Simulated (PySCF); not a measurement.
Gas-phase reaction: HNC + 4 H + H2CSiH2 → H3SiN(CH3)2

Computed with PySCF and rigid-rotor harmonic-oscillator thermochemistry at 1 bar. † marks an energy on the PBE0/def2-TZVP geometry and frequencies; other levels use their own. MP2 freezes the core. 6-31G* has spherical d functions here. Open shells (unrestricted): H (multiplicity 2); the rest are closed-shell singlets. B3LYP is the form with VWN-RPA correlation. H2CSiH2: computed as isolated molecules; such fragments, hydroxides, amides, oligomers or adducts are transient or little studied in the gas. MP2 isn't extrapolated to the basis-set limit; its ΔH°(298 K) is -1203.9 kJ in def2-SVP and -1240.6 kJ in def2-TZVPP. The harmonic model lacks anharmonicity and excited electronic states, which grow with temperature; levels with a mode under 35 cm⁻¹ are left out. Internal rotation in H3SiN(CH3)2 is treated as a harmonic vibration of one conformer, which makes the entropy rough.

ΔH° and ΔS° at 298 K: B3LYP/6-31G* -1299 kJ, -584 J/K; BLYP/def2-TZVP† -1208 kJ, -581 J/K; HF/def2-TZVP† -1049 kJ, -581 J/K; MP2/def2-TZVPP† -1241 kJ, -581 J/K; PBE/def2-TZVP† -1242 kJ, -581 J/K; PBE0/def2-SVP† -1290 kJ, -581 J/K.

Task: With the heat capacities included, give log10 K (1 bar) at 600, 800, 1000, 1400, 2500 K from B3LYP/6-31G*, BLYP/def2-TZVP†, HF/def2-TZVP†, MP2/def2-TZVPP†, PBE/def2-TZVP†, PBE0/def2-SVP†.

Result: 
```csv
T (K),B3LYP/6-31G*,BLYP/def2-TZVP†,HF/def2-TZVP†,MP2/def2-TZVPP†,PBE/def2-TZVP†,PBE0/def2-SVP†
600,81.9,74.1,60.3,76.9,77.0,81.3
800,53.1,47.4,37.0,49.5,49.5,52.7
1000,35.8,31.2,22.9,32.9,33.0,35.5
1400,16.0,12.8,6.8,14.0,14.0,15.8
2500,-5.8,-7.5,-10.8,-6.8,-6.8,-5.7
```
